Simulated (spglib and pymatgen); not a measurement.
## Sr$_{2}$Bi$_{2}$Se$_{3}$O$_{2}$ in C2/m

Space group C2/m (No. 12); a = 13.7637 Å, b = 4.1364 Å, c = 9.7227 Å, α = 90.00°, β = 123.81°, γ = 90.00°

```tsv
atom	site	symmetry	x	y	z
Sr	4i	m	0.3928	0.5000	0.1039
Bi	4i	m	0.3094	0.0000	0.3629
Se	2c	2/m	0.5000	0.5000	0.5000
Se	4i	m	0.1296	0.5000	0.2169
O	4i	m	0.3127	0.0000	0.1464
```

**Question.** Expand the sites to the full conventional cell.

**Answer.** 18 atoms, in fractional coordinates:

| atom | x | y | z |
|---|---|---|---|
| Sr | 0.1072 | 0.0000 | 0.8961 |
| Sr | 0.3928 | 0.5000 | 0.1039 |
| Sr | 0.6072 | 0.5000 | 0.8961 |
| Sr | 0.8928 | 0.0000 | 0.1039 |
| Bi | 0.1906 | 0.5000 | 0.6371 |
| Bi | 0.3094 | 0.0000 | 0.3629 |
| Bi | 0.6906 | 0.0000 | 0.6371 |
| Bi | 0.8094 | 0.5000 | 0.3629 |
| Se | 0.0000 | 0.0000 | 0.5000 |
| Se | 0.5000 | 0.5000 | 0.5000 |
| Se | 0.1296 | 0.5000 | 0.2169 |
| Se | 0.3704 | 0.0000 | 0.7831 |
| Se | 0.6296 | 0.0000 | 0.2169 |
| Se | 0.8704 | 0.5000 | 0.7831 |
| O | 0.1873 | 0.5000 | 0.8536 |
| O | 0.3127 | 0.0000 | 0.1464 |
| O | 0.6873 | 0.0000 | 0.8536 |
| O | 0.8127 | 0.5000 | 0.1464 |

The structure is the DFT-relaxed one (GGA, GGA+U or r2SCAN) of Materials Project entry mp-1986938. Worked out with spglib and pymatgen to 0.01 Å.
